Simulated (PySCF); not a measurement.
Gas-phase reaction: InF + 2 ClF + O3 = InCl2 + 3 FO

Method: PySCF energies plus ideal-gas RRHO corrections (1 bar). † marks an energy on the PBE0/def2-TZVP geometry and frequencies; other levels use their own. MP2 and CCSD(T) freeze the core. Open shells (unrestricted): InCl2 (multiplicity 2), FO (multiplicity 2); the rest are closed-shell singlets. Spin-orbit splitting is ignored; it lowers the true energy and changes the entropy of FO. B3LYP is the form with VWN-RPA correlation. In: scalar-relativistic def2 core potential, no spin-orbit coupling. InCl2: computed as isolated molecules; such fragments, hydroxides, amides, oligomers or adducts are transient or little studied in the gas. MP2 isn't extrapolated to the basis-set limit. CCSD(T) isn't extrapolated to the basis-set limit. Strong static correlation: O3. Warning, large T1 diagnostic: O3 (CCSD(T)/def2-TZVPP†).

PBE/def2-SVP gives ΔH°(298 K) = 324 kJ.

**Question.** What do B3LYP/def2-TZVP†, MP2/def2-TZVPP†, CCSD(T)/def2-TZVPP† give?

**Answer.** B3LYP/def2-TZVP†: 322 kJ; MP2/def2-TZVPP†: 476 kJ; CCSD(T)/def2-TZVPP†: 344 kJ. For scale, ΔH°(298 K) is 324 kJ at this level, 314 kJ at ωB97M-V/def2-TZVP†, and runs from -87 to 756 kJ over the 18 levels computed († marks an energy on the PBE0/def2-TZVP geometry).
